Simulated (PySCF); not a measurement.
Gas-phase reaction: SnCl4 + 3 F = SnF3 + 4 Cl

Method: PySCF energies plus ideal-gas RRHO corrections (1 bar). † marks an energy on the PBE0/def2-TZVP geometry and frequencies; other levels use their own. MP2 and CCSD(T) freeze the core. Open shells (unrestricted): F (multiplicity 2), SnF3 (multiplicity 2), Cl (multiplicity 2); the rest are closed-shell singlets. Spin-orbit splitting is ignored; it lowers the true energy and changes the entropy of F, Cl. Sn: scalar-relativistic def2 core potential, no spin-orbit coupling. SnF3: computed as isolated molecules; such fragments, hydroxides, amides, oligomers or adducts are transient or little studied in the gas. MP2 isn't extrapolated to the basis-set limit. CCSD(T) isn't extrapolated to the basis-set limit.

MP2/def2-SVP† gives ΔH°(298 K) = 14 kJ.

**Question.** What do LDA/def2-TZVP†, PBE/def2-SVP, CCSD(T)/def2-TZVPP† give?

**Answer.** LDA/def2-TZVP†: -4 kJ; PBE/def2-SVP: 18 kJ; CCSD(T)/def2-TZVPP†: 48 kJ. For scale, ΔH°(298 K) is 14 kJ at this level, 67 kJ at ωB97M-V/def2-TZVP†, and runs from -67 to 124 kJ over the 17 levels computed.
